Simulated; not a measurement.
Seven cases of bond dissociation energy of first-row species (electronic energies, kcal/mol); geometries: B3LYP-D3(BJ)/def2-TZVP. The cases were drawn at random from those of this class that have a high level and all functionals, leaving out states under which another spin lies or may lie. Left out are anions, K, Ca, elements past Kr, ionisation of Li, Na and Mg, pi-pi* triplets of linear molecules and other triplets made from a closed-shell parent. Runs that doubt their state, and full CI more than 15 mEh from coupled cluster, are set aside; a case stays where another high level and all functionals remain. AFQMC serves as high level only in triple zeta or larger, with a steady walk, a bar under 0.8 kcal/mol and agreement with other high levels or trials where they ran; where none ran, an unstable determinant or (outside 3d species) a high T1 diagnostic also bars it, so strongly correlated cases are thinned. No case was kept or dropped by the size of a functional's miss. High levels with a bar over 0.5 kcal/mol are left out too, and the seventh case lies inside the range of the six. Affinities count positive where energy is released, gaps as the second state minus the first. PBE0 is by the program in def2-TZVPD. High levels: P = CCSD(T)/CBS(cc-pVQZ,cc-pV5Z) + [CCSDT(Q) - CCSD(T)]/cc-pVDZ + core + X2C; Q = CCSD(T)/CBS(cc-pVQZ,cc-pV5Z) + [CCSDT(Q) - CCSD(T)]/cc-pVTZ + [CCSDTQ - CCSDT(Q)]/cc-pVDZ + core + X2C; R = CCSD(T)/CBS(cc-pVTZ,cc-pVQZ) + [CCSDT(Q) - CCSD(T)]/cc-pVDZ + core + X2C. UHF or UKS for unpaired electrons; spin-orbit terms are left out. CBS(X,Y): correlation extrapolated as X^-3, Hartree-Fock from the larger set (Q,5: extrapolated as (X+1)exp(-9√X)). A bracket is a step between two methods taken in the basis named. The functionals are non-relativistic, so their misses hold any scalar relativity. 'core' is core correlation in cc-pwCVTZ, 'X2C' scalar relativity in cc-pVTZ-DK, both at CCSD(T). For partners of very few electrons the exact lower level stands in for a higher one. The UHF reference of CN ([C-]#[N+], doublet) is spin-contaminated (<S^2> up to 0.37 over the pure value in the sets run).

```
case                                                                                                       PBE0  level  high level
--------------------------------------------------------------------------------------------------------  -----  -----  ----------
BN2H4F (SMILES NB(N)F) → BNH2F (SMILES F[B]N, doublet) + NH2 (SMILES [NH2], doublet)                      130.4      R       135.6
C2H4O (acetaldehyde, SMILES CC=O) → C2H3O (SMILES C[C]=O, doublet) + H (doublet)                           91.8      R        95.6
H2O2 (SMILES OO) → HO2 (SMILES [O]O, doublet) + H (doublet)                                                86.5      Q        93.7
C2H4F2 (1,1-difluoroethane, SMILES CC(F)F) → CH3 (SMILES [CH3], doublet) + CHF2 (SMILES F[CH]F, doublet)   98.3      P       102.8
C3H5N (SMILES [C-]#[N+]CC) → C2H5 (SMILES [CH2]C, doublet) + CN (SMILES [C-]#[N+], doublet)               105.3      P       102.9
C3H8O (SMILES CC(C)O) → C2H5O (SMILES C[CH]O, doublet) + CH3 (SMILES [CH3], doublet)                       87.3      R        93.1
C2H4O2 (SMILES C(=O)(O)C) → C2H3O (SMILES C[C]=O, doublet) + HO (SMILES [OH], doublet)                    112.0      R    withheld
```

Task: Fit a straight line from PBE0 to the high level over the first six rows by least squares, predict the seventh, and compare with the calculation.

Result: Means: PBE0 99.93, high level 103.95. Sxx = 1365.89, Sxy = 1303.19, slope 0.9541, intercept +8.60 kcal/mol; residual standard deviation 3.6 kcal/mol. Seventh row: 0.9541·(112.0) +8.60 = 115.5 kcal/mol. The calculation gave 114.7 kcal/mol: the line differs from it by +0.8, PBE0 itself by -2.7.
